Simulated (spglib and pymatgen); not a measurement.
GdZnGe: one structure

GdZnGe: hexagonal, a = 4.2186 Å, b = 4.2186 Å, c = 16.0248 Å, α = 90.00°, β = 90.00°, γ = 120.00°.

### Question
Give the spacings of the planes (101) and (3 -2 0) and the angle between them.

### Answer
d(101) = 3.562 Å, d(3 -2 0) = 1.381 Å, angle between normals 42.5°; both lie in the zone [2 3 -2].

### Question
Compute d for (1 -1 0) and (1 -2 2) and their interplanar angle.

### Answer
d(1 -1 0) = 3.653 Å, d(1 -2 2) = 2.040 Å, angle between normals 33.1°; both lie in the zone [-2 -2 -1].

### Question
Give the spacings of the planes (-2 1 2) and (110) and the angle between them.

### Answer
d(-2 1 2) = 2.040 Å, d(110) = 2.109 Å, angle between normals 118.9°; both lie in the zone [-2 2 -3].

Coordinates from mp-13159 of the Materials Project (computed, not measured). Analysis: spglib and pymatgen, 0.01 Å.
